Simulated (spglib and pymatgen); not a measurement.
Simulated powder pattern, Cu Kα1, λ = 1.54056 Å (kinematic, ideal powder, no thermal factors, no anomalous dispersion; the 14 strongest lines at most, above 1 %, up to 2θ = 90°):

```tsv
2θ (°)	I/Imax (%)
16.08	62
24.02	39
24.30	63
24.45	73
33.40	68
34.49	54
35.00	82
35.18	69
36.81	96
38.19	100
39.25	52
43.51	74
56.79	30
58.54	30
```

**Question.** Pick the candidate that matches the pattern.
A) NaSmO2, R-3m, hexagonal axes (No. 166), a = b = 3.5332 Å, c = 16.8441 Å, α = β = 90.00°, γ = 120.00°
B) Na7Fe3O8, P-1 (No. 2), a = 5.8712 Å, b = 8.3143 Å, c = 11.2620 Å, α = 68.45°, β = 78.57°, γ = 70.34°
C) FeH2O2, C2 (No. 5), a = 5.7392 Å, b = 3.3017 Å, c = 4.6482 Å, α = γ = 90.00°, β = 95.32°
D) FeBiO3, P4mm (No. 99), a = b = 3.7514 Å, c = 4.8798 Å, α = β = γ = 90.00°

**Answer.** B, Na7Fe3O8, P-1 (No. 2), a = 5.8712 Å, b = 8.3143 Å, c = 11.2620 Å, α = 68.45°, β = 78.57°, γ = 70.34°

Other candidates: FeH2O2, DFT-relaxed, Materials Project mp-626689; NaSmO2, DFT-relaxed, Materials Project mp-756034; FeBiO3, DFT-relaxed, Materials Project mp-1069079.

Structure: Materials Project mp-18917, relaxed with DFT. By spglib and pymatgen, symprec 0.01 Å.
